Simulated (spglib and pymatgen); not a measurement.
## YbGa$_{5}$Co in P4/mmm

Space group P4/mmm (No. 123); a = 4.222 Å, b = 4.222 Å, c = 6.782 Å, α = 90.00°, β = 90.00°, γ = 90.00°

```json
[
 {"atom": "Yb", "site": "1a", "symmetry": "4/mmm", "x": "0.0000", "y": "0.0000", "z": "0.0000"},
 {"atom": "Ga", "site": "1c", "symmetry": "4/mmm", "x": "0.5000", "y": "0.5000", "z": "0.0000"},
 {"atom": "Ga", "site": "4i", "symmetry": "2mm.", "x": "0.0000", "y": "0.5000", "z": "0.3070"},
 {"atom": "Co", "site": "1b", "symmetry": "4/mmm", "x": "0.0000", "y": "0.0000", "z": "0.5000"}
]
```

Question: How many optical modes are there at Γ, of which symmetry, and which show in IR and Raman spectra?

Answer: Point group 4/mmm, 7 atoms in the primitive cell, 21 modes. Γ = A1g + B1g + 2Eg + 4A2u + B2u + 5Eu. Acoustic: A2u + Eu. IR active: 3A2u + 4Eu. Raman active: A1g + B1g + 2Eg. Silent: B2u. (Labels as in phonopy's character tables, standard setting.)

Structure: Materials Project mp-20627, relaxed with DFT. (spglib and pymatgen; tolerance 0.01 Å.)
